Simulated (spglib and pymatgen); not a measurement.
```cif
data_DyIn5Rh
_chemical_formula_sum 'Dy1 In5 Rh1'
_space_group_name_H-M_alt 'P4/mmm'
_space_group_IT_number 123
_space_group_name_Hall '-P 4 2'
_cell_length_a 4.63262
_cell_length_b 4.63262
_cell_length_c 7.42512
_cell_angle_alpha 90.000
_cell_angle_beta 90.000
_cell_angle_gamma 90.000
loop_
_atom_site_label
_atom_site_type_symbol
_atom_site_symmetry_multiplicity
_atom_site_Wyckoff_symbol
_atom_site_fract_x
_atom_site_fract_y
_atom_site_fract_z
_atom_site_occupancy
Dy1 Dy 1 a 0.00000 0.00000 0.00000 1
In1 In 1 c 0.50000 0.50000 0.00000 1
In2 In 4 i 0.00000 0.50000 0.30072 1
Rh1 Rh 1 b 0.00000 0.00000 0.50000 1
```

Q: List the strongest reflections for Mo Kα radiation (λ = 0.71073 Å).

A: Simulated powder pattern, Mo Kα, λ = 0.71073 Å (kinematic, ideal powder, no thermal factors, no anomalous dispersion; the 30 strongest lines at most, above 1 %, up to 2θ = 45°):

| 2θ (°) | d (Å) | I/Imax (%) | hkl |
|---|---|---|---|
| 8.80 | 4.633 | 9.1 | (100) |
| 10.37 | 3.930 | 2.3 | (101) |
| 13.62 | 2.997 | 29 | (111) |
| 14.09 | 2.897 | 6.0 | (102) |
| 16.51 | 2.475 | 14 | (003) |
| 16.64 | 2.456 | 100 | (112) |
| 17.65 | 2.316 | 54 | (200) |
| 19.75 | 2.072 | 2.5 | (210) |
| 20.73 | 1.975 | 4.0 | (113) |
| 22.07 | 1.856 | 5.4 | (004) |
| 22.66 | 1.809 | 3.4 | (212) |
| 24.26 | 1.691 | 19 | (203) |
| 25.06 | 1.638 | 20 | (220) |
| 25.42 | 1.615 | 3.3 | (114) |
| 28.40 | 1.449 | 10 | (204) |
| 28.63 | 1.437 | 7.6 | (311) |
| 30.16 | 1.366 | 9.5 | (223) |
| 30.23 | 1.363 | 35 | (312) |
| 30.47 | 1.353 | 12 | (115) |
| 33.64 | 1.228 | 5.9 | (224) |
| 35.74 | 1.158 | 6.4 | (400) |
| 38.00 | 1.092 | 4.2 | (206) |
| 39.60 | 1.049 | 3.9 | (403) |
| 39.66 | 1.048 | 7.2 | (332) |
| 39.84 | 1.043 | 10 | (315) |
| 40.13 | 1.036 | 8.6 | (420) |
| 42.19 | 0.987 | 3.0 | (226) |
| 42.40 | 0.983 | 2.7 | (404) |
| 43.24 | 0.964 | 2.7 | (207) |
| 43.66 | 0.956 | 5.5 | (423) |

Structure: Materials Project mp-20996, relaxed with DFT. (spglib and pymatgen; tolerance 0.01 Å.)
